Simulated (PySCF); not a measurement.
Gas-phase reaction: 2 In₂O + 2 Br₂ ⇌ 4 InBr + O₂

Computed with PySCF (xtb for GFN2) and rigid-rotor harmonic-oscillator thermochemistry at 1 bar. † marks an energy on the PBE0/def2-TZVP geometry and frequencies; other levels use their own. Open shells (unrestricted): O₂ (multiplicity 3); the rest are closed-shell singlets. GFN2 has no spin-polarisation term. In: scalar-relativistic def2 core potential, no spin-orbit coupling. Br: all electrons, no relativistic terms.

PBE0/def2-QZVP† gives ΔH°(298 K) = -189 kJ.

What do GFN2-xTB, ωB97X-V/def2-TZVP†, r2SCAN/def2-TZVP† give?

GFN2-xTB: 123 kJ; ωB97X-V/def2-TZVP†: -179 kJ; r2SCAN/def2-TZVP†: -190 kJ. For scale, ΔH°(298 K) is -189 kJ at this level, -161 kJ at ωB97M-V/def2-TZVP†, and runs from -346 to 123 kJ over the 18 levels computed.
